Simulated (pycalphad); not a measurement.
Source of the numbers: pycalphad with the COST 507 light-alloy database (1999); pressure 1 atm. The data set is of 1999 and partly superseded. Phase fractions are per mole of atoms. Kinetics are ignored, which matters at the lower temperatures.

Give the equilibrium state of Zn-3.32Al (at.%) at 52 °C.

HCP_ZN, fraction 0.967, with 0.03 Al at.%; FCC_A1, fraction 0.033, with 99.12 Al at.%.

Give the equilibrium state of Zn-3.32Al (at.%) at 402 °C.

LIQUID, fraction 0.529, with 5.0 Al at.%; HCP_ZN, fraction 0.471, with 1.5 Al at.%.

FCC_A1 is fcc; HCP_ZN is hcp (Zn).
